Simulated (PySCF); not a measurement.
H5Si2 (SMILES [SiH2-][SiH3]), charge -1, singlet, at a GFN2-xTB geometry; CCSD/6-31G* in PySCF.

Input for PySCF:
```python
from pyscf import gto, scf, cc

mol = gto.M(
    atom='''
Si   -0.009761    0.207190    1.165552
Si    0.007602   -0.113785   -1.036668
H    -1.128046   -0.649014    1.687229
H     1.128244   -0.614468    1.699984
H     0.030934   -1.293999   -1.967317
H    -1.163634    0.607094   -1.618711
H     1.162724    0.642714   -1.605561
''',
    basis='6-31g*',
    charge=-1,
    spin=0,
    verbose=3,
)

mf = scf.RHF(mol)
mf.kernel()

mycc = cc.CCSD(mf)
mycc.kernel()
print('E(CCSD) = %.10f' % mycc.e_tot)
mf.analyze()
```

What the program printed (banner, timings and long lists left out):

```
converged SCF energy = -580.693379797064
E(CCSD) = -580.9149489120848  E_corr = -0.2215691150204465
E(CCSD) = -580.9149489121
**** MO energy ****
MO #1   energy= -68.5553594476219  occ= 2
MO #2   energy= -68.5072390485651  occ= 2
MO #3   energy= -5.92127829874807  occ= 2
MO #4   energy= -5.87258582207513  occ= 2
MO #5   energy= -4.02635017934444  occ= 2
MO #6   energy= -4.02613175959185  occ= 2
MO #7   energy= -4.02538182133765  occ= 2
MO #8   energy= -3.97701930441571  occ= 2
MO #9   energy= -3.97672895545047  occ= 2
MO #10  energy= -3.97537956897572  occ= 2
MO #11  energy= -0.552435487124624 occ= 2
MO #12  energy= -0.447227474990293 occ= 2
MO #13  energy= -0.29673339324327  occ= 2
MO #14  energy= -0.289331698576451 occ= 2
MO #15  energy= -0.2432428700845   occ= 2
MO #16  energy= -0.205595568624812 occ= 2
MO #17  energy= -0.0660491912709467 occ= 2
MO #18  energy= 0.312534195909169  occ= 0
MO #19  energy= 0.332793642866699  occ= 0
MO #20  energy= 0.366872537416571  occ= 0
MO #21  energy= 0.369932064124005  occ= 0
MO #22  energy= 0.397892755062311  occ= 0
MO #23  energy= 0.493775265544314  occ= 0
MO #24  energy= 0.515872101715859  occ= 0
MO #25  energy= 0.559041899872089  occ= 0
 ** Mulliken atomic charges  **
charge of    0Si =     -0.39707
charge of    1Si =      0.27154
charge of    2H =     -0.16921
charge of    3H =     -0.16921
charge of    4H =     -0.19308
charge of    5H =     -0.17149
charge of    6H =     -0.17149

WARN: System has nonzero charge -1; the dipole moment is origin-dependent.
Location of origin: [0. 0. 0.]

Dipole moment(X, Y, Z, Debye):  0.03115, -1.22636, -2.18911
```
